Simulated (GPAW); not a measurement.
```yaml
crystal:
  lattice:
    - [2.29786, -6.43244, 0.00000]
    - [2.29786, 6.43244, 0.00000]
    - [0.00000, 0.00000, 5.15420]
  atoms:
    - { symbol: Tl, position: [0.39154, 0.60846, 0.75951] }
    - { symbol: Tl, position: [0.60846, 0.39154, 0.25000] }
    - { symbol: I, position: [0.13601, 0.86399, 0.75000] }
    - { symbol: I, position: [0.86399, 0.13601, 0.25000] }
```

Computed with PBEsol, real-space grid, GPAW PAW datasets PBEsol (made by gpaw-setup) in GPAW 25.7.0.

The set-up and first iterations of a GPAW log for TlI (Cm, 4 atoms in the cell):

```
Input parameters:
  convergence: {bands: -2}
  h: 0.18
  kpts: [3 3 3]
  maxiter: 100
  mode: fd
  nbands: -4
  occupations: {name: fixed-uniform}
  symmetry: {symmorphic: False,
             tolerance: 0.0005}
  xc: PBEsol

species:
  Tl:
    name: Thallium
    Z: 81.0
    valence: 13
    core: 68
    charge: 0.0
    file: Tl.PBEsol.gz

    # Using partial waves for Tl as LCAO basis

  I:
    name: Iodine
    Z: 53.0
    valence: 7
    core: 46
    charge: 0.0
    file: I.PBEsol.gz

    # Using partial waves for I as LCAO basis

Reference energy: -1486712.996943  # eV

Spin-paired calculation

Convergence criteria:
 Maximum [total energy] change in last 3 cyles: 0.0005 eV / valence electron
 Maximum integral of absolute [dens]ity change: 0.0001 electrons / valence electron
 Maximum integral of absolute [eigenst]ate change: 4e-08 eV^2 / valence electron
 Maximum number of scf [iter]ations: 100

Symmetries present (total): 2
   [... lines left out ...]
  old densities: 5
  Damping of long wavelength oscillations: 50

Hamiltonian:
  XC and Coulomb potentials evaluated on a 48*48*56 grid
  Interpolation: tri-quintic (5. degree polynomial)
  Poisson solver: FastPoissonSolver using
    Stencil: 8*3+1=25 point O(h^6) finite-difference Laplacian
    FFT axes: [np.int64(0), np.int64(1), np.int64(2)]
    FST axes: []

XC parameters: PBEsol with 2 nearest neighbor stencil

Number of atoms: 4
Number of atomic orbitals: 26
Number of bands in calculation: 24
Number of valence electrons: 40
Bands to converge: 22

Density initialized from atomic densities
  24 bands from LCAO basis set

Atomic positions and initial magnetic moments

Positions:
   0 Tl     2.297863    1.395326    3.914653    ( 0.0000,  0.0000,  0.0000)
   1 Tl     2.297863   -1.395326    1.288551    ( 0.0000,  0.0000,  0.0000)
   2 I      2.297863    4.682690    3.865652    ( 0.0000,  0.0000,  0.0000)
   3 I      2.297863   -4.682690    1.288551    ( 0.0000,  0.0000,  0.0000)

Unit cell:
           periodic     x           y           z      points  spacing
  1. axis:    yes    2.297863   -6.432443    0.000000    24     0.1803
  2. axis:    yes    2.297863    6.432443    0.000000    24     0.1803
  3. axis:    yes    0.000000    0.000000    5.154203    28     0.1841

  Lengths:   6.830556   6.830556   5.154203
  Angles:   90.000000  90.000000 140.683474

Effective grid spacing dv^(1/3) = 0.2114
     iter     time        total  log10-change:
                         energy   eigst   dens
iter:   1 --:--:--   -11.834155   +0.52
iter:   2 --:--:--   -11.847943   -0.12  -1.51
iter:   3 --:--:--   -11.745551   -0.35  -1.55
iter:   4 --:--:--   -11.740692   -0.51  -1.76
iter:   5 --:--:--   -11.775697   -0.92  -1.91
iter:   6 --:--:--   -11.736701   -1.09  -1.90
iter:   7 --:--:--   -11.738925   -1.46  -2.70
iter:   8 --:--:--   -11.739312c  -1.70  -2.52
iter:   9 --:--:--   -11.736798c  -1.95  -2.50
iter:  10 --:--:--   -11.736747c  -2.12  -2.82
iter:  11 --:--:--   -11.737641c  -2.15  -2.87
iter:  12 --:--:--   -11.736551c  -2.60  -2.74
iter:  13 --:--:--   -11.736541c  -2.69  -3.39
iter:  14 --:--:--   -11.736550c  -2.94  -3.75
iter:  15 --:--:--   -11.736553c  -3.24  -3.72
iter:  16 --:--:--   -11.736560c  -3.25  -3.84
iter:  17 --:--:--   -11.736554c  -3.39  -3.83
iter:  18 --:--:--   -11.736554c  -3.56  -4.07c
iter:  19 --:--:--   -11.736555c  -3.72  -4.23c
iter:  20 --:--:--   -11.736555c  -3.45  -4.25c
iter:  21 --:--:--   -11.736555c  -3.89  -4.50c
iter:  22 --:--:--   -11.736555c  -3.90  -4.68c
```

**Question.** How does the run end?

**Answer.** The run ended unconverged after 100 iterations. It gives no final result for the task that was set. The log goes on:

```
   [... 74 lines left out ...]
iter:  97 --:--:--   -11.736555c  -5.32  -10.86c
iter:  98 --:--:--   -11.736555c  -5.32  -10.97c
iter:  99 --:--:--   -11.736555c  -5.86  -11.07c
iter: 100 --:--:--   -11.736555c  -5.67  -11.10c

Did not converge!

Here are some tips:

1) Make sure the geometry and spin-state is physically sound.
2) Use less aggressive density mixing.
3) Solve the eigenvalue problem more accurately at each scf-step.
4) Use a smoother distribution function for the occupation numbers.
5) Try adding more empty states.
6) Use enough k-points.
7) Don't let your structure optimization algorithm take too large steps.
8) Solve the Poisson equation more accurately.
9) Better initial guess for the wave functions.

See details here:

    https://gpaw.readthedocs.io/documentation/convergence.html
Traceback (most recent call last):
   [... frames left out ...]
gpaw.KohnShamConvergenceError: Did not converge!  See text output for help.
```

The starting cell comes from a database of computed structures (which also holds hypothetical and non-ambient phases and stackings), without a prior relaxation at this level. Its lattice was rescaled by up to half a per cent. One atom was moved a little off its site on purpose. For this run, on top of that: lattice scaled by 0.98. Spin-orbit coupling is off.

The run was DFT PBEsol, real-space grid, GPAW PAW datasets PBEsol (made by gpaw-setup). Main settings of its input:

* **mode**: fd
* **h**: 0.18 Å
* **xc**: PBEsol
* **kpts**: 3 3 3
* **mesh shift (steps)**: 0 0 0
* **occupations.name**: fixed-uniform
* **nbands**: -4
* **convergence.bands**: -2
* **symmetry.symmorphic**: false
* **symmetry.tolerance**: 0.0005
* **maxiter**: 100
